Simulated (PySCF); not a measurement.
Gas-phase reaction: 3 InI + 6 Cl = InI₃ + 2 InCl₃

Computed with PySCF (xtb for GFN2) and rigid-rotor harmonic-oscillator thermochemistry at 1 bar. † marks an energy on the PBE0/def2-TZVP geometry and frequencies; other levels use their own. MP2 and CCSD(T) freeze the core. Open shells (unrestricted): Cl (multiplicity 2, electronic degeneracy 6); the rest are closed-shell singlets. GFN2 has no spin-polarisation term. Spin-orbit splitting is ignored; it lowers the true energy and changes the entropy of Cl. I, In: scalar-relativistic def2 core potential, no spin-orbit coupling. MP2 isn't extrapolated to the basis-set limit; its ΔH°(298 K) is -1628.3 kJ in def2-SVP and -1693.3 kJ in def2-TZVPP. CCSD(T) isn't extrapolated to the basis-set limit; its ΔH°(298 K) is -1511.5 kJ in def2-SVP and -1601.5 kJ in def2-TZVPP. The harmonic model lacks anharmonicity and excited electronic states, which grow with temperature; levels with a mode under 35 cm⁻¹ are left out. Soft modes under 120 cm⁻¹ make the harmonic entropy rough for InI₃, InCl₃.

| level | ΔE electronic, kJ | ΔH°(298 K), kJ | ΔS°(298 K), J/K | ΔG°(2500 K), kJ |
|---|---|---|---|---|
| BLYP/def2-TZVP† | -1456 | -1448 | -731 | 356 |
| CCSD(T)/def2-TZVPP† | -1610 | -1601 | -731 | 202 |
| GFN2-xTB | -1508 | -1501 | -710 | 244 |
| HF/def2-TZVP† | -1226 | -1218 | -731 | 585 |
| M06-2X/def2-TZVP† | -1710 | -1702 | -731 | 102 |
| MP2/def2-SVP† | -1636 | -1628 | -731 | 175 |
| MP2/def2-TZVPP† | -1702 | -1693 | -731 | 110 |
| PBE0/def2-TZVP | -1648 | -1639 | -731 | 164 |
| r2SCAN/def2-TZVP† | -1695 | -1687 | -731 | 116 |
| LDA/def2-TZVP† | -1946 | -1938 | -731 | -135 |
| ωB97X-V/def2-TZVP† | -1707 | -1699 | -731 | 105 |
ΔH° is lowest at LDA/def2-TZVP† and highest at HF/def2-TZVP†. No reference value is set beside these.
